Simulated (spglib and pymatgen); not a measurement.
Space group P6₃/mmc (No. 194); a = b = 10.141 Å, c = 3.633 Å, α = β = 90.00°, γ = 120.00°

```tsv
atom	site	symmetry	x	y	z
Lu	2d	-6m2	0.6667	0.3333	0.2500
Br	6h	mm2	0.2156	0.4311	0.2500
```

The cell is strained by -2 % along [111]; perpendicular directions and fractional coordinates are kept.

**Question.** What space group results, and how do the sites split?

**Answer.** Monoclinic, point group 2/m (order 4, from 24), Pearson symbol mS16. Geometry alone; nothing is said of energy. Sites in one of the equivalent settings:

Space group C2/c (No. 15); a = 9.961 Å, b = 17.564 Å, c = 3.624 Å, α = 90.00°, β = 90.73°, γ = 90.00°

```csv
atom,site,symmetry,x,y,z
Lu,4e,2,0.0000,0.6667,0.2500
Br,8f,1,0.1766,0.3922,0.2500
Br,4e,2,0.0000,0.2156,0.2500
```

Structure: Materials Project mp-866214, relaxed with DFT. (spglib and pymatgen; tolerance 0.01 Å.)
